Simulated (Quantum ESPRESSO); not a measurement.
Space group R-3m, hexagonal axes (No. 166); a = 4.0125 Å, b = 4.0125 Å, c = 19.1356 Å, α = 90.00°, β = 90.00°, γ = 120.00°

```
atom  site  symmetry       x       y       z
----  ----  --------  ------  ------  ------
Li      3b       -3m  0.0000  0.0000  0.5000
Se      6c        3m  0.0000  0.0000  0.2482
Y       3a       -3m  0.0000  0.0000  0.0000
```
(The calculation used a cell of 4 atoms; values per cell refer to that cell.)

Cell and atoms were relaxed with PBEsol from Materials Project entry mp-15794, within its symmetry.

What does PBE (pw.x of Quantum ESPRESSO, ONCV potentials, scalar-relativistic) give for the electronic structure near the Fermi level?

The PBE gap is indirect, 1.42 eV, from Γ to F; the smallest direct gap is 2.64 eV. Spin-orbit splittings are left out.

The structure is a Materials Project entry; no match was found in the copy of COD used, and its stability was not checked.
